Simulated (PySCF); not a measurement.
Gas-phase reaction: 3 AlH2Cl → AlCl + Al2H6 + Cl2

Method: PySCF energies plus ideal-gas RRHO corrections (1 bar). † marks an energy on the PBE0/def2-TZVP geometry and frequencies; other levels use their own. MP2 and CCSD(T) freeze the core. 6-31G* has spherical d functions here. All species are closed-shell singlets. AlH2Cl, Al2H6: computed as isolated molecules; such fragments, hydroxides, amides, oligomers or adducts are transient or little studied in the gas. MP2 isn't extrapolated to the basis-set limit; its ΔH°(298 K) is 469.7 kJ in def2-SVP and 446.4 kJ in def2-TZVPP. CCSD(T) isn't extrapolated to the basis-set limit; its ΔH°(298 K) is 431.9 kJ in def2-SVP and 415.9 kJ in def2-TZVPP. The harmonic model lacks anharmonicity and excited electronic states, which grow with temperature; levels with a mode under 35 cm⁻¹ are left out.

ΔH° and ΔS° at 298 K: CCSD(T)/def2-SVP† 432 kJ, -34 J/K; HF/6-31G* 491 kJ, -34 J/K; MP2/def2-SVP† 470 kJ, -34 J/K; MP2/def2-TZVPP† 446 kJ, -34 J/K; PBE/def2-TZVP† 379 kJ, -34 J/K; PBE0/def2-QZVP† 403 kJ, -34 J/K.

**Question.** With the heat capacities included, give log10 K (1 bar) at 500, 800, 1200, 1800, 2500 K from CCSD(T)/def2-SVP†, HF/6-31G*, MP2/def2-SVP†, MP2/def2-TZVPP†, PBE/def2-TZVP†, PBE0/def2-QZVP†.

**Answer.** 
```json
[
 {"T (K)": "500", "CCSD(T)/def2-SVP†": "-46.9", "HF/6-31G*": "-53.1", "MP2/def2-SVP†": "-50.8", "MP2/def2-TZVPP†": "-48.4", "PBE/def2-TZVP†": "-41.3", "PBE0/def2-QZVP†": "-43.8"},
 {"T (K)": "800", "CCSD(T)/def2-SVP†": "-29.9", "HF/6-31G*": "-33.8", "MP2/def2-SVP†": "-32.4", "MP2/def2-TZVPP†": "-30.9", "PBE/def2-TZVP†": "-26.5", "PBE0/def2-QZVP†": "-28.0"},
 {"T (K)": "1200", "CCSD(T)/def2-SVP†": "-20.5", "HF/6-31G*": "-23.1", "MP2/def2-SVP†": "-22.1", "MP2/def2-TZVPP†": "-21.1", "PBE/def2-TZVP†": "-18.2", "PBE0/def2-QZVP†": "-19.2"},
 {"T (K)": "1800", "CCSD(T)/def2-SVP†": "-14.1", "HF/6-31G*": "-15.9", "MP2/def2-SVP†": "-15.2", "MP2/def2-TZVPP†": "-14.5", "PBE/def2-TZVP†": "-12.6", "PBE0/def2-QZVP†": "-13.3"},
 {"T (K)": "2500", "CCSD(T)/def2-SVP†": "-10.5", "HF/6-31G*": "-11.8", "MP2/def2-SVP†": "-11.3", "MP2/def2-TZVPP†": "-10.8", "PBE/def2-TZVP†": "-9.4", "PBE0/def2-QZVP†": "-9.9"}
]
```
